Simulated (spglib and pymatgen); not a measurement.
This cell was written in a non-standard basis with a shifted origin.

```cif
data_I2O12Sb8
_chemical_formula_sum 'I2 O12 Sb8'
_space_group_name_H-M_alt 'P 1'
_space_group_IT_number 1
_cell_length_a 11.25629
_cell_length_b 19.15071
_cell_length_c 9.79952
_cell_angle_alpha 12.279
_cell_angle_beta 108.479
_cell_angle_gamma 108.928
loop_
_space_group_symop_operation_xyz
  'x, y, z'
loop_
_atom_site_label
_atom_site_type_symbol
_atom_site_fract_x
_atom_site_fract_y
_atom_site_fract_z
_atom_site_occupancy
I1 I 0.98473 0.57844 0.52456 1
I2 I 0.02993 0.79964 0.52456 1
O1 O 0.31673 0.95544 0.52456 1
O2 O 0.72643 0.27564 0.52456 1
O3 O 0.28823 0.10244 0.52456 1
O4 O 0.50923 0.50224 0.52456 1
O5 O 0.29773 0.72054 0.52456 1
O6 O 0.71693 0.65754 0.52456 1
O7 O 0.50543 0.87584 0.52456 1
O8 O 0.21803 0.48454 0.52456 1
O9 O 0.58813 0.11894 0.52456 1
O10 O 0.69793 0.42264 0.52456 1
O11 O 0.79663 0.89354 0.52456 1
O12 O 0.42653 0.25914 0.52456 1
Sb1 Sb 0.48723 0.76894 0.52456 1
Sb2 Sb 0.17293 0.99794 0.52456 1
Sb3 Sb 0.84173 0.38014 0.52456 1
Sb4 Sb 0.77623 0.18404 0.52456 1
Sb5 Sb 0.33973 0.42274 0.52456 1
Sb6 Sb 0.23843 0.19404 0.52456 1
Sb7 Sb 0.67493 0.95534 0.52456 1
Sb8 Sb 0.52743 0.60914 0.52456 1
```

Question: Find the space group, the conventional cell and the occupied Wyckoff positions.

Answer: Monoclinic, point group 2/m, Pearson symbol mS44; the primitive cell holds 22 atoms. Sites, in one of the equivalent choices of origin:

Space group C2/m (No. 12); a = 19.151 Å, b = 4.168 Å, c = 11.256 Å, α = γ = 90.00°, β = 108.93°

| atom | site | symmetry | x | y | z |
|---|---|---|---|---|---|
| Sb | 4i | m | 0.2663 | 0.0000 | 0.1676 |
| Sb | 4i | m | 0.4950 | 0.0000 | 0.2689 |
| Sb | 4i | m | 0.4201 | 0.5000 | 0.0201 |
| Sb | 4i | m | 0.3089 | 0.0000 | 0.6656 |
| I | 4i | m | 0.1106 | 0.0000 | 0.5226 |
| O | 4i | m | 0.2336 | 0.5000 | 0.1906 |
| O | 4i | m | 0.0315 | 0.0000 | 0.7904 |
| O | 4i | m | 0.4299 | 0.0000 | 0.0808 |
| O | 4i | m | 0.2045 | 0.0000 | 0.2893 |
| O | 4i | m | 0.3132 | 0.5000 | 0.0019 |
| O | 4i | m | 0.0866 | 0.5000 | 0.2191 |

Coordinates from mp-1192087 of the Materials Project (computed, not measured). Analysis: spglib and pymatgen, 0.01 Å.
